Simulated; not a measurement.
Potential energy curve for CH, doublet.

- CASSCF(5,5)/def2-TZVP

The active space was taken from AVAS on the full valence shells. The lowest solution found at each distance is kept, so the active orbitals can change their character along the curve. Natural occupation numbers of the active orbitals:

```
R / Å               occupations
-----  ------------------------
0.89   1.99 1.92 1.00 0.08 0.01
0.94   1.99 1.92 1.00 0.07 0.01
1.02   1.98 1.93 1.00 0.07 0.02
1.05   1.98 1.93 1.00 0.07 0.02
1.09   1.98 1.93 1.00 0.07 0.02
1.13   1.98 1.93 1.00 0.07 0.02
1.16   1.98 1.93 1.00 0.07 0.03
1.20   1.97 1.93 1.00 0.07 0.03
1.25   1.97 1.93 1.00 0.07 0.04
1.30   1.97 1.92 1.00 0.07 0.04
1.40   1.96 1.92 1.00 0.06 0.06
1.52   1.95 1.90 1.00 0.08 0.06
1.70   1.95 1.86 1.00 0.13 0.06
1.89   1.95 1.78 1.00 0.21 0.06
2.00   1.95 1.73 1.00 0.27 0.05
2.26   1.95 1.57 1.00 0.43 0.05
2.48   1.95 1.43 1.00 0.57 0.05
2.75   1.95 1.29 1.00 0.71 0.05
3.04   1.95 1.19 1.00 0.81 0.05
3.39   1.95 1.11 1.00 0.89 0.05
3.96   1.95 1.05 1.00 0.95 0.05
4.55   1.95 1.02 1.00 0.98 0.05
```
